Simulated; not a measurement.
# Bands, cutoff and cost in G0W0 for BaNaLaWO6 (F-43m)

Wanted: a G0W0 gap for BaNaLaWO6 (F-43m) that is converged in bands and cutoff, or an estimate of the limit.

Calculated with an electronic-structure code; G0W0 on PBE, plane waves, PAW; PAW set soft_1.

### Step 1. The structure

It takes space group F-43m (No. 216, cubic). Conventional cell: a = 8.647 Å, b = 8.647 Å, c = 8.647 Å, α = 90.00°, β = 90.00°, γ = 90.00°. Na has 12 O at 3.07 Å nearest. Nearest to Ba lie 12 O at 3.07 Å. Nearest to La lie 6 O at 2.38 Å. Nearest to W lie 6 O at 1.94 Å. O has 1 W at 1.94 Å and 1 La at 2.38 Å and 2 Ba at 3.07 Å and 2 Na at 3.07 Å nearest. Farther neighbours and most contacts between anions are not listed.

The cell is the Materials Project's (PBE, PBE+U or r2SCAN) relaxed one; the ions were relaxed with PBE or PBE+U in the database cell. Spin-orbit coupling is left out unless a step names it.

### Step 2. 145 empty bands, screening to 54 eV

Now the one-shot GW correction: screening in the RPA, then the self-energy of the levels asked for. This step takes PAW set soft_1 files.

Contents of input.yaml:

```yaml
crystal:
  lattice:
    - [0.0, 4.32373871, 4.32373871]
    - [4.32373871, 0.0, 4.32373871]
    - [4.32373871, 4.32373871, 0.0]
  atoms:
    - { symbol: Na, position: [0.75, 0.75, 0.75] }
    - { symbol: Ba, position: [0.25, 0.25, 0.25] }
    - { symbol: La, position: [0.0, 0.0, 0.0] }
    - { symbol: W, position: [0.5, 0.5, 0.5] }
    - { symbol: O, position: [0.7244845028, 0.2755154972, 0.2755154972] }
    - { symbol: O, position: [0.2755154972, 0.7244845028, 0.7244845028] }
    - { symbol: O, position: [0.7244845028, 0.7244845028, 0.2755154972] }
    - { symbol: O, position: [0.2755154972, 0.2755154972, 0.7244845028] }
    - { symbol: O, position: [0.2755154972, 0.7244845028, 0.2755154972] }
    - { symbol: O, position: [0.7244845028, 0.2755154972, 0.7244845028] }
kpoints:
  mp_grid: { grid: [4, 4, 4] }
hamiltonian:
  xc: pbe
  pseudopotentials: { kind: paw, paw: { folder: soft_1 } }
scf:
  occupations: { method: fixed }
gw:
  n_empty_bands: 145
  ecut_chi: 54
  qp_bands: [v3, c3]
  qp_kpoints: band_edges
  screening: { model: contour_deformation }
```

Run with:

```console
> dft run input.yaml --threads 2 --pin off --max-ram 92160MiB --backend cuda --events-out ev --progress --plain --runs-dir out --devices 1 --max-vram 13GiB
```

Numbers of over 12 decimals in the logs are rounded to 6 here.

Output:

```text
GPUs: using 1 of 1 available (devices: 1).
Engine: dft, x86_64-unknown-linux-gnu
Pseudopotentials: kind: paw
Pseudopotential: Na, paw, valence charge 9, recommended cutoff 420 eV (normal), soft_1/Na.paw
Pseudopotential: Ba, paw, valence charge 10, recommended cutoff 420 eV (normal), soft_1/Ba.paw
Pseudopotential: La, paw, valence charge 11, recommended cutoff 420 eV (normal), soft_1/La.paw
Pseudopotential: W, paw, valence charge 14, recommended cutoff 420 eV (normal), soft_1/W.paw
Pseudopotential: O, paw, valence charge 6, recommended cutoff 420 eV (normal), soft_1/O.paw
Functional definition: PBE
  parameter kappa = 0.804
  parameter beta = 0.066725
  exchange = pbe_x(kappa = kappa, mu = beta*pi^2/3)
  correlation = pbe_c(beta = beta)
device memory: the entry about to start is reckoned to put 2.5 GiB on a device that reports 34.2 GiB free (of which the cap on the GPU budget leaves the run 13.0 GiB)
GPU FFT provider: cuFFT
GPU libraries: cuBLAS 13.8.2, cuFFT 12.4.0, cuSOLVER 12.3.4
Crystal: 10 atoms, lattice volume = 161.662 Å³
Basis set: ecut = 420 eV, 3143 PW (Γ)
Bands: 50, of which v1, the nominal top of the filled ones, is band 40 counted from 1 (39 counted from 0)
Symmetry: 24 space group operations
Space group: F-43m (ITA 216), of the structure as read, at distance tolerance 5.4e-5 Å
k-points: 8 of 64 (time reversal used)
Non-local potential: Na, projectors of the file, l = 0: 3, l = 1: 2, l = 2: 1
Non-local potential: Ba, projectors of the file, l = 0: 3, l = 1: 2, l = 2: 2, l = 3: 2
Non-local potential: La, projectors of the file, l = 0: 3, l = 1: 2, l = 2: 2, l = 3: 3
Non-local potential: W, projectors of the file, l = 0: 3, l = 1: 2, l = 2: 2, l = 3: 1
Non-local potential: O, projectors of the file, l = 0: 2, l = 1: 2, l = 2: 1
PAW form: soft (Blöchl's): semilocal exchange-correlation on the pseudo side does not see the compensation charge
PAW one-centre angular grid: Na, 110 points (default); XC on 64 Gauss nodes
PAW one-centre angular grid: Ba, 194 points (default); XC on 64 Gauss nodes
PAW one-centre angular grid: La, 590 points (default); XC on 64 Gauss nodes
PAW one-centre angular grid: W, 590 points (default); XC on 64 Gauss nodes
PAW one-centre angular grid: O, 110 points (default); XC on 64 Gauss nodes
Initial density: superposition of atomic densities (chi_scale 0.1, normalization cell, long waves kept (reshape's long-wave potential 0.02 eV rms))
Initial wavefunctions: pseudopotential atomic-orbital guess
GPU buffer pool allocated for 91125 grid points (all kernels)
GPU transforms: local potential and band sums: pruned to the plane-wave sphere, on 45×45×45
Functional: x = pbe(κ = 0.804, μ = 0.219515), c = pbe(β = 0.066725)
SCF iter   1: F=—  HF=-27497.359085 eV  |F-HF|=—  |Δ(HF+E_count)|=         —  Δρ=1.00e-1  dr2=5.02e1  ethr=3.10e-3  ⟨swp⟩=4.0  Hψ=1245  notcnv=0  defer=30
preconditioner: auto → Resta (q_TF=auto, 2.426 Å⁻¹)  ε∞=6.5  [insulator: Δε(μ)=1.084 eV  Ē_g=9.604 eV  n_scr=50 (ndim 8)  ℏωp=22.6 eV  f_vac=0.000  ε∞_Penn≈6.5]
SCF iter   2: F=—  HF=-27489.036635 eV  |F-HF|=—  |Δ(HF+E_count)|=    8.32e0  Δρ=4.32e-2  dr2=3.85e0  ethr=3.10e-3  ⟨swp⟩=4.8  Hψ=1038  notcnv=0  defer=55
SCF iter   3: F=—  HF=-27488.342103 eV  |F-HF|=—  |Δ(HF+E_count)|=   6.95e-1  Δρ=2.35e-2  dr2=7.06e-1  ethr=3.10e-3  ⟨swp⟩=3.1  Hψ=690  notcnv=0  defer=56
SCF iter   4: F=—  HF=-27488.238905 eV  |F-HF|=—  |Δ(HF+E_count)|=   1.03e-1  Δρ=1.05e-2  dr2=2.41e-1  ethr=8.82e-4  ⟨swp⟩=2.5  Hψ=573  notcnv=0  defer=58
SCF iter   5: F=—  HF=-27488.219166 eV  |F-HF|=—  |Δ(HF+E_count)|=   1.97e-2  Δρ=2.85e-3  dr2=2.70e-2  ethr=3.01e-4  ⟨swp⟩=3.0  Hψ=610  notcnv=0  defer=57
SCF iter   6: F=—  HF=-27488.224008 eV  |F-HF|=—  |Δ(HF+E_count)|=   4.84e-3  Δρ=7.52e-4  dr2=2.51e-3  ethr=3.37e-5  ⟨swp⟩=2.5  Hψ=659  notcnv=0  defer=62
SCF iter   7: F=—  HF=-27488.223845 eV  |F-HF|=—  |Δ(HF+E_count)|=   1.63e-4  Δρ=3.34e-4  dr2=3.04e-4  ethr=3.14e-6  ⟨swp⟩=2.4  Hψ=684  notcnv=0  defer=60
SCF iter   8: F=—  HF=-27488.223753 eV  |F-HF|=—  |Δ(HF+E_count)|=   9.17e-5  Δρ=1.53e-4  dr2=4.48e-5  ethr=3.81e-7  ⟨swp⟩=2.0  Hψ=642  notcnv=0  defer=58
SCF iter   9: F=—  HF=-27488.223742 eV  |F-HF|=—  |Δ(HF+E_count)|=   1.18e-5  Δρ=4.08e-5  dr2=2.58e-6  ethr=5.60e-8  ⟨swp⟩=2.0  Hψ=668  notcnv=0  defer=55
SCF iter  10: F=—  HF=-27488.223744 eV  |F-HF|=—  |Δ(HF+E_count)|=   2.20e-6  Δρ=1.37e-5  dr2=3.28e-7  ethr=3.23e-9  ⟨swp⟩=2.0  Hψ=657  notcnv=0  defer=55
SCF iter  11: F=-27488.223744 eV  HF=-27488.223744 eV  |F-HF|=2.55e-8  |Δ(HF+E_count)|=   9.45e-8  Δρ=3.16e-6  dr2=2.10e-8  ethr=1.25e-10  ⟨swp⟩=13.9  Hψ=2033  notcnv=0
SCF 1 converged in 11 iterations: F = -27488.223744 eV  dr2 = 2.10e-8
  greatest PAW one-centre occupation: 1.000 electrons in one spin orbital (limit 2), on the W atom at site 3 (counted from 0), in its partial waves of l = 0
device memory: the entry about to start is reckoned to put 3.1 GiB on a device that reports 34.0 GiB free (of which the cap on the GPU budget leaves the run 13.0 GiB)
NSCF: frozen V_eff on 8 k-points
the band table was solved once the SCF had ended and its energy, with any forces and stress, was formed, with the checks that follow a solve (1627 applications of the Hamiltonian). They found nothing against the state; the energy, forces and stress were not computed again (output.eigenvalues in the input reference)
device memory: the entry about to start is reckoned to put 3.0 GiB on a device that reports 34.0 GiB free (of which the cap on the GPU budget leaves the run 13.0 GiB)
NSCF: frozen V_eff on 8 k-points
G₀W₀ screening: q 1/8
[... further progress lines ...]
device memory: the entry about to start is reckoned to put 1.1 GiB on a device that reports 32.1 GiB free (of which the cap on the GPU budget leaves the run 13.0 GiB)
NSCF: frozen V_eff on 1 k-points
SCF converged after 11 iterations
Free energy (F): -27488.223744 eV
Harris-Foulkes:  -27488.223744 eV  (|F-HF|=2.55e-8)
Internal energy: -27488.223744 eV  (E = F + TS)
E sigma→0 (E₀):  -27488.223744 eV
Fermi energy:    7.361232 eV
--- Per-component energies (eV) ---
  E_band       = -555.229060
  E_kinetic    = 1882.714712
  E_local      = -5600.533238  (includes V_loc(G=0)·N_el)
  E_nonlocal   = 746.274504
  E_hartree    = 2074.645649
  E_xc         = -1075.558138
  E_vxc        = -1099.996873  (∫ρ·V_xc dr)
  E_paw        = -20457.081881  (= ΣΔE_a)
  E_vpaw       = -632.987209  (= ΣTr[D̂ρ^β])
  E_aug_tail   = 0.004663  (compensation charges beyond the density's cutoff)
  E_ewald      = -5058.690013
  E_smearing   = -0.000000  (= −TS)
  E_closure    = -0.000000  (closes the sum)
  Σ components = -27488.223744   (vs F -27488.223744, Δ=0.00e0)
--- Band table (eV; the first three rows and the last of 8) ---
  k-point 0: bands = [... 36 lower, 6.7963, 7.3612, 7.3612, 7.3612, 10.0465, 10.0465, 10.0465, 11.3639, ... 6 higher]
  k-point 1: bands = [... 36 lower, 6.4751, 7.1976, 7.1976, 7.2403, 10.3493, 10.4384, 10.4384, 12.0216, ... 6 higher]
  k-point 2: bands = [... 36 lower, 6.5758, 7.0173, 7.0173, 7.0789, 10.7038, 10.8160, 10.8160, 12.4882, ... 6 higher]
  k-point 7: bands = [... 36 lower, 6.7051, 6.7615, 6.9927, 7.1357, 10.5801, 10.7318, 11.3392, 12.5703, ... 6 higher]
--- G₀W₀: contour deformation, 6 samples at zero and on the imaginary axis and 2 off it, 64 q-points, 145 empty bands' worth ---
  eigenvalues of the whole cell's RPA ε∞ on this k-mesh (on a slab, of 1 + 4πα/V) = 4.4088, 4.4088, 4.4088; static W/v taken at q = 0 is 0.226819
  bands read: the sum over 185 bands ends inside a degenerate multiplet in 3 slots, whose members it reads at an even weight; the widest, k=0: bands 185 to 187 (counted from 1) at 1/3 each
  gw.qp_kpoints: band_edges: 8 of 8 stored k-points solved, in 1 pass; an edge of the gap read off the rows below is read off those points alone
    ik  band        ε_KS         Σx   Σc(E_QP)       V_xc       Z   E_QP_lin       E_QP  E_QP is
     0    38      7.3612   -25.5171     4.8709   -20.4768  0.7309     7.1913     7.1918  root
     0    39      7.3612   -25.5171     4.8709   -20.4768  0.7309     7.1913     7.1918  root
     0    40      7.3612   -25.5171     4.8709   -20.4768  0.7309     7.1913     7.1918  root
     0    41     10.0465   -12.8147    -3.7261   -17.6789  0.7944    11.2012    11.1846  root
     0    42     10.0465   -12.8147    -3.7261   -17.6789  0.7944    11.2012    11.1846  root
     0    43     10.0465   -12.8147    -3.7261   -17.6789  0.7944    11.2012    11.1846  root
     1    38      7.1976   -25.1809     4.8316   -20.1500  0.7307     6.9977     6.9984  root
     1    39      7.1976   -25.1809     4.8316   -20.1500  0.7307     6.9977     6.9984  root
     1    40      7.2403   -25.3344     4.8604   -20.2910  0.7298     7.0566     7.0572  root
     1    41     10.3493   -13.3867    -3.8777   -18.5073  0.7888    11.6142    11.5921  root
     1    42     10.4384   -13.9253    -3.8401   -19.0747  0.7847    11.7723    11.7476  root
     1    43     10.4384   -13.9253    -3.8401   -19.0747  0.7847    11.7723    11.7476  root
     2    38      7.0173   -24.8807     4.8070   -19.8499  0.7298     6.7925     6.7935  root
     2    39      7.0173   -24.8807     4.8070   -19.8499  0.7298     6.7925     6.7935  root
     2    40      7.0789   -25.0863     4.8523   -20.0309  0.7281     6.8750     6.8758  root
     2    41     10.7038   -14.3071    -4.1178   -19.8305  0.7805    12.1414    12.1094  root
     2    42     10.8160   -15.0443    -4.1578   -20.7485  0.7744    12.4033    12.3624  root
     2    43     10.8160   -15.0443    -4.1578   -20.7485  0.7744    12.4033    12.3624  root
     3    38      7.0712   -25.1932     4.7964   -20.1899  0.7327     6.8634     6.8642  root
     3    39      7.0712   -25.1932     4.7964   -20.1899  0.7327     6.8634     6.8642  root
     3    40      7.3507   -25.4873     4.8709   -20.4424  0.7308     7.1762     7.1768  root
     3    41      9.9494   -12.5326    -3.8029   -17.4591  0.7969    11.0890    11.0730  root
     3    42     10.7669   -14.8925    -3.9169   -20.2166  0.7760    12.2058    12.1741  root
     3    43     10.7669   -14.8925    -3.9169   -20.2166  0.7760    12.2058    12.1741  root
[...]
6    42     11.3430   -16.5625    -4.0104   -22.0373  0.7594    12.8493    12.8073  root
     6    43     11.3430   -16.5625    -4.0104   -22.0373  0.7594    12.8493    12.8073  root
     7    38      6.7615   -25.9222     4.7347   -21.0184  0.7420     6.5919     6.5924  root
     7    39      6.9927   -25.1425     4.7510   -20.1707  0.7356     6.7711     6.7720  root
     7    40      7.1357   -25.2054     4.8019   -20.1951  0.7326     6.9265     6.9273  root
     7    41     10.5801   -14.0150    -3.9680   -19.3221  0.7829    11.9465    11.9191  root
     7    42     10.7318   -14.9219    -3.9394   -20.2716  0.7763    12.1738    12.1421  root
     7    43     11.3392   -16.5252    -4.0219   -22.0118  0.7597    12.8459    12.8040  root
```

It took 15 s on 1 × NVIDIA H100 80GB HBM3 (shared by 6 runs) with 2 threads of AMD EPYC 7R13 (Zen 3), shared host; peak memory 1.3 GiB; 20 s of CPU time.

The column dr2 measures how far the density is from self-consistency, as an energy; F and HF (Harris–Foulkes) agree once it is small.

This step gave:

```
bands summed                                 : 185
RPA ε∞ on this mesh (eigenvalues)            : 4.409, 4.409, 4.409
plane waves in the screening matrix          : 137
q-points in the mesh                         : 64
G0W0 gap on the mesh                         : 3.815 eV
k of the valence top                         : 0, 0, 0
k of the conduction bottom                   : 0, -0.5, -0.5
starting gap on the mesh                     : 2.524 eV
Z at the valence top                         : 0.7309
Z at the conduction bottom                   : 0.7981
least direct G0W0 gap on the computed points : 3.845 eV
```

The gap on the mesh goes from 2.52 eV to 3.81 eV, a correction of +1.29 eV. Between the two edge states, bare exchange in place of the xc potential would open the gap by 10.02 eV, and correlation takes back 8.73 eV.

### Step 3. 412 empty bands, screening to 108 eV

Another rung: the empty bands reach about as high as the screening cutoff, so the two stay in balance.

Changes to input.yaml since step 2:

```diff
@@ -24,4 +24,4 @@
 gw:
-  n_empty_bands: 145
-  ecut_chi: 54
+  n_empty_bands: 412
+  ecut_chi: 108
   qp_bands: [v3, c3]
```

Output:

```text
GPUs: using 1 of 1 available (devices: 1).
[...]
GPU FFT provider: cuFFT
GPU libraries: cuBLAS 13.8.2, cuFFT 12.4.0, cuSOLVER 12.3.4
Crystal: 10 atoms, lattice volume = 161.662 Å³
Basis set: ecut = 420 eV, 3143 PW (Γ)
Bands: 50, of which v1, the nominal top of the filled ones, is band 40 counted from 1 (39 counted from 0)
Symmetry: 24 space group operations
[...]
k-points: 8 of 64 (time reversal used)
[...]
GPU buffer pool allocated for 91125 grid points (all kernels)
[...]
SCF iter   1: F=—  HF=-27497.359085 eV  |F-HF|=—  |Δ(HF+E_count)|=         —  Δρ=1.00e-1  dr2=5.02e1  ethr=3.10e-3  ⟨swp⟩=4.0  Hψ=1245  notcnv=0  defer=30
[...]
SCF iter  11: F=-27488.223744 eV  HF=-27488.223744 eV  |F-HF|=2.55e-8  |Δ(HF+E_count)|=   9.45e-8  Δρ=3.16e-6  dr2=2.10e-8  ethr=1.25e-10  ⟨swp⟩=13.9  Hψ=2033  notcnv=0
SCF 1 converged in 11 iterations: F = -27488.223744 eV  dr2 = 2.10e-8
[...]
NSCF: frozen V_eff on 8 k-points
[...]
G₀W₀ screening: q 1/8
[... further progress lines ...]
[...]
SCF converged after 11 iterations
Free energy (F): -27488.223744 eV
[...]
Internal energy: -27488.223744 eV  (E = F + TS)
E sigma→0 (E₀):  -27488.223744 eV
Fermi energy:    7.361232 eV
[...]
--- Band table (eV; the first three rows and the last of 8) ---
  k-point 0: bands = [... 36 lower, 6.7963, 7.3612, 7.3612, 7.3612, 10.0465, 10.0465, 10.0465, 11.3639, ... 6 higher]
  k-point 1: bands = [... 36 lower, 6.4751, 7.1976, 7.1976, 7.2403, 10.3493, 10.4384, 10.4384, 12.0216, ... 6 higher]
  k-point 2: bands = [... 36 lower, 6.5758, 7.0173, 7.0173, 7.0789, 10.7038, 10.8160, 10.8160, 12.4882, ... 6 higher]
  k-point 7: bands = [... 36 lower, 6.7051, 6.7615, 6.9927, 7.1357, 10.5801, 10.7318, 11.3392, 12.5703, ... 6 higher]
[...]
0    38      7.3612   -25.5171     4.6277   -20.4768  0.7224     6.9454     6.9486  root
     0    39      7.3612   -25.5171     4.6277   -20.4768  0.7224     6.9454     6.9486  root
     0    40      7.3612   -25.5171     4.6277   -20.4768  0.7224     6.9454     6.9486  root
     0    41     10.0465   -12.8147    -4.0875   -17.6789  0.7888    10.8305    10.8232  root
     0    42     10.0465   -12.8147    -4.0875   -17.6789  0.7888    10.8305    10.8232  root
     0    43     10.0465   -12.8147    -4.0875   -17.6789  0.7888    10.8305    10.8232  root
     1    38      7.1976   -25.1809     4.5918   -20.1500  0.7225     6.7549     6.7586  root
     1    39      7.1976   -25.1809     4.5918   -20.1500  0.7225     6.7549     6.7586  root
[...]
7    40      7.1357   -25.2054     4.5571   -20.1951  0.7248     6.6786     6.6825  root
     7    41     10.5801   -14.0150    -4.3437   -19.3221  0.7764    11.5569    11.5435  root
     7    42     10.7318   -14.9219    -4.3236   -20.2716  0.7692    11.7736    11.7578  root
     7    43     11.3392   -16.5252    -4.4194   -22.0118  0.7513    12.4270    12.4064  root
```

Run time: 36 s. Hardware: 1 × NVIDIA H100 80GB HBM3 (shared by 6 runs) with 2 threads; peak memory 1.7 GiB.

Numbers from this step:

| Property | Result |
| --- | --- |
| bands summed | 452 |
| RPA ε∞ on this mesh (eigenvalues) | 4.391, 4.391, 4.391 |
| plane waves in the screening matrix | 411 |
| q-points in the mesh | 64 |
| G0W0 gap on the mesh | 3.695 eV |
| k of the valence top | 0, 0, 0 |
| k of the conduction bottom | 0, -0.5, -0.5 |
| starting gap on the mesh | 2.524 eV |
| Z at the valence top | 0.7224 |
| Z at the conduction bottom | 0.7928 |
| least direct G0W0 gap on the computed points | 3.723 eV |

Against the run with 4×4×4 mesh, 145 empty bands, screening to 54 eV, PAW set soft_1 files, the gap moves by −0.12 eV.

### Step 4. 886 empty bands, screening to 180 eV

Changes to input.yaml since step 3:

```diff
@@ -24,4 +24,4 @@
 gw:
-  n_empty_bands: 412
-  ecut_chi: 108
+  n_empty_bands: 886
+  ecut_chi: 180.0
   qp_bands: [v3, c3]
```

Output:

```text
GPUs: using 1 of 1 available (devices: 1).
[...]
GPU FFT provider: cuFFT
GPU libraries: cuBLAS 13.8.2, cuFFT 12.4.0, cuSOLVER 12.3.4
Crystal: 10 atoms, lattice volume = 161.662 Å³
Basis set: ecut = 420 eV, 3143 PW (Γ)
Bands: 50, of which v1, the nominal top of the filled ones, is band 40 counted from 1 (39 counted from 0)
Symmetry: 24 space group operations
[...]
k-points: 8 of 64 (time reversal used)
[...]
1    39      7.1976   -25.1809     4.3806   -20.1500  0.7175     6.5390     6.5474  root
[...]
7    40      7.1357   -25.2054     4.3433   -20.1951  0.7200     6.4599     6.4688  root
     7    41     10.5801   -14.0150    -4.5331   -19.3221  0.7734    11.3625    11.3541  root
     7    42     10.7318   -14.9219    -4.5266   -20.2716  0.7660    11.5647    11.5548  root
     7    43     11.3392   -16.5252    -4.6480   -22.0118  0.7473    12.1901    12.1778  root
[key lines of the parts left out:]
SCF converged after 11 iterations
Free energy (F): -27488.223744 eV
Fermi energy:    7.361232 eV
```

Elapsed: 83 s, on 1 × NVIDIA H100 80GB HBM3 (shared by 6 runs) with 2 threads; peak memory 2.9 GiB; 2.4 min of CPU time.

This step gave:

| Item | Value |
| --- | --- |
| bands summed | 926 |
| RPA ε∞ on this mesh (eigenvalues) | 4.374, 4.374, 4.374 |
| plane waves in the screening matrix | 893 |
| G0W0 gap on the mesh | 3.744 eV |
| k of the valence top | 0, 0, 0 |
| k of the conduction bottom | 0, -0.5, -0.5 |
| starting gap on the mesh | 2.524 eV |
| least direct G0W0 gap on the computed points | 3.771 eV |

Against the run with 4×4×4 mesh, 412 empty bands, screening to 108 eV, PAW set soft_1 files, the gap moves by +0.05 eV.

(Continued in part 2 of 2.)

[Paths, hosts, dates, memory and timing lines, banners, echoed tables and standing remarks are left out of the program output.]

[Logs are printed without paths, hosts, clocks, repeated set-up lines and the standing remarks that a program may print on its own settings, such as how far it seeks lower states.]

[Runs of the session that timed out or met a known fault of the program may be left out.]

[Cells called generated may have been cut or substituted from an entry of the Crystallography Open Database or the Materials Project.]

[Hosts, paths, dates, database ids (printed as entryN), source tags and the programs' standing remarks are cut or masked in the printed files.]
